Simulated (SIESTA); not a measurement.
Input and output of a self-consistent single point for BN (P6_3mc, 12 atoms in the cell) (SIESTA).

Level of theory: GGA PBEsol, numerical atomic orbitals TZP, PseudoDojo PBEsol standard norm-conserving potentials (rewritten from UPF to PSML) in SIESTA 5.4.2.

```
CELL_PARAMETERS angstrom
      2.66758     0.00000     0.00000
     -1.33379     2.31019     0.00000
      0.00000     0.00000    13.08970
ATOMIC_POSITIONS crystal
  B  0.00000 0.00000 0.00000
  B  0.00000 0.00000 0.50000
  B  0.66667 0.33333 0.83325
  B  0.33333 0.66667 0.33325
  B  0.66667 0.33333 0.16650
  B  0.33333 0.66667 0.66650
  N  0.00000 0.00000 0.87460
  N  0.00000 0.00000 0.37460
  N  0.66667 0.33333 0.70785
  N  0.33333 0.66667 0.20785
  N  0.66667 0.33333 0.04150
  N  0.33333 0.66667 0.54150
```

Reference input (self-consistent single point, DFT, GGA PBE, numerical atomic orbitals TZP, PseudoDojo PBE standard norm-conserving potentials (rewritten from UPF to PSML)): XC.functional = GGA; XC.authors = PBE; potentials = PseudoDojo PBE standard; PAO.BasisSize = TZP; PAO.EnergyShift = 0.01 Ry; MeshCutoff = 300 Ry; kgrid.MonkhorstPack = 6 6 1; OccupationFunction = MP; OccupationMPOrder = 1; ElectronicTemperature = 50 meV; MaxSCFIterations = 150; SCF.Mixer.Method = Broyden. This run's input differs from it in these lines:

```diff
@@ -1,2 +1,2 @@
-# files in the folder: B.psml N.psml (PseudoDojo PBE standard)
+# files in the folder: B.psml N.psml (PseudoDojo PBEsol standard)
 SystemName  BN
@@ -33,3 +33,3 @@
 XC.functional                GGA
-XC.authors                   PBE
+XC.authors                   PBEsol
 PAO.BasisSize                TZP
```

Output, abridged:

```
        iscf     Eharris(eV)        E_KS(eV)     FreeEng(eV)     dDmax    Ef(eV) dHmax(eV)
   scf:    1    -2167.075439    -2178.855822    -2178.855822  1.891428 -4.342644  3.076051
   scf:    2    -2181.683365    -2180.511320    -2180.511320  0.030103 -4.007671  1.264259
   scf:    3    -2180.838735    -2180.762569    -2180.762569  0.021770 -3.745401  0.232605
   scf:    4    -2180.789216    -2180.778219    -2180.778219  0.010777 -3.629949  0.010105
   scf:    5    -2180.778277    -2180.778254    -2180.778254  0.000720 -3.632190  0.004004
   scf:    6    -2180.778262    -2180.778259    -2180.778259  0.000267 -3.630218  0.002570
   scf:    7    -2180.778270    -2180.778265    -2180.778265  0.000398 -3.630404  0.000872
   scf:    8    -2180.778266    -2180.778265    -2180.778265  0.000159 -3.630409  0.000325
   scf:    9    -2180.778266    -2180.778266    -2180.778266  0.000050 -3.630411  0.000133
   scf:   10    -2180.778266    -2180.778266    -2180.778266  0.000017 -3.630421  0.000062
   scf:   11    -2180.778266    -2180.778266    -2180.778266  0.000006 -3.630418  0.000041
SCF Convergence by DM+H criterion
max |DM_out - DM_in|         :     0.0000055083
max |H_out - H_in|      (eV) :     0.0000406614
SCF cycle converged after 11 iterations

Using DM_out to compute the final energy and forces

siesta: E_KS(eV) =            -2180.7783

siesta: E_KS - E_eggbox =     -2180.7783

siesta: Atomic forces (eV/Ang):
     1    0.000022   -0.000012    0.030577
     2   -0.000022    0.000012    0.030577
     3   -0.000021    0.000011   -0.182992
     4    0.000021   -0.000011   -0.182992
     5   -0.000039    0.000023   -0.024725
     6    0.000039   -0.000023   -0.024725
     7    0.000036   -0.000021   -0.047217
     8   -0.000036    0.000021   -0.047217
     9   -0.000040    0.000024    0.109083
    10    0.000040   -0.000024    0.109083
    11   -0.000024    0.000014    0.110670
   [... lines left out ...]
siesta: FreeEng =     -2180.778266
   [... lines left out ...]
siesta:     0.239190    0.000007   -0.000000
siesta:     0.000007    0.239200    0.000000
siesta:     0.000000    0.000000    0.228984

siesta: Cell volume =         80.666849 Ang**3

siesta: Pressure (static):
siesta:                Solid            Molecule  Units
siesta:          -0.00256809         -0.00250368  Ry/Bohr**3
siesta:          -0.23579149         -0.22987768  eV/Ang**3
siesta:        -377.77961646       -368.30464576  kBar
```

The run converged in 11 iterations. Against the reference run the pressure goes from -33.45 to -37.78 GPa, the largest force hardly changes (0.185 to 0.183 eV/Å) and the gap on the mesh goes from 5.067 to 4.895 eV.

The starting cell was generated: these elements placed on a structure prototype, without a prior relaxation; it need not be a known phase or ordering of this composition. Its lattice was rescaled by a random factor within 2.5 % of one. Values carry the incompleteness of an atom-centred basis. With a pressure of about -38 GPa the cell is away from its equilibrium volume at this level.

Cost on one core of a shared machine: roughly 60 s.
